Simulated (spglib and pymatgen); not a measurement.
A powder of PrAlSi₂ is trigonal.

Simulated powder pattern, Mo Kα, λ = 0.71073 Å (kinematic, ideal powder, no thermal factors, no anomalous dispersion; the 18 strongest lines at most, above 1 %, up to 2θ = 45°):

```csv
2θ (°),I/Imax (%)
3.60,34
7.21,11
11.33,39
11.90,32
13.45,69
15.70,100
18.09,13
19.69,52
21.40,16
23.92,14
24.59,13
25.28,27
26.87,26
29.51,12
31.17,13
31.36,13
32.25,25
34.46,9.7
```

Question: What lattice and cell parameters give these lines?

Answer: Centring P, a = b = 4.1559 Å, c = 11.2996 Å, α = β = 90.00°, γ = 120.00°. Lines: 3.60° (0001), 7.21° (0002), 11.33° (1 0 -1 0), 11.90° (0 1 -1 1)+(1 0 -1 1), 13.45° (0 1 -1 2)+(1 0 -1 2), 15.70° (0 1 -1 3)+(1 0 -1 3), 18.09° (0005), 19.69° (1 1 -2 0), 21.40° (1 0 -1 5)+(0 1 -1 5), 23.92° (2 0 -2 2)+(0 2 -2 2), 24.59° (0 1 -1 6)+(1 0 -1 6), 25.28° (2 0 -2 3)+(0 2 -2 3), 26.87° (1 1 -2 5), 29.51° (1 1 -2 6), 31.17° (1 2 -3 2)+(2 1 -3 2), 31.36° (0 1 -1 8)+(1 0 -1 8), 32.25° (1 2 -3 3)+(2 1 -3 3), 34.46° (3 0 -3 0). The structure behind the pattern has space group P-3m1 (No. 164); the lines alone need not fix it.

The structure is the DFT-relaxed one (GGA, GGA+U or r2SCAN) of Materials Project entry mp-571554. Analysis: spglib and pymatgen, 0.01 Å.
